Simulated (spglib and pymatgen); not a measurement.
**Ca₂MnN₃: one structure**

Ca2MnN3: orthorhombic, a = 5.4570 Å, b = 10.4961 Å, c = 11.6254 Å, α = 90.00°, β = 90.00°, γ = 90.00°.

**Question.** Give the spacings of the planes (2 -1 0) and (2 2 -1) and the angle between them.

**Answer.** d(2 -1 0) = 2.641 Å, d(2 2 -1) = 2.370 Å, angle between normals 43.4°; both lie in the zone [126].

**Question.** Give the spacings of the planes (323) and (113) and the angle between them.

**Answer.** d(323) = 1.571 Å, d(113) = 3.025 Å, angle between normals 28.2°; both lie in the zone [3 -6 1].

**Question.** Give the spacings of the planes (3 0 -2) and (1 3 -1) and the angle between them.

**Answer.** d(3 0 -2) = 1.736 Å, d(1 3 -1) = 2.855 Å, angle between normals 55.1°; both lie in the zone [619].

Structure: Materials Project mp-1029959, relaxed with DFT. (spglib and pymatgen; tolerance 0.01 Å.)
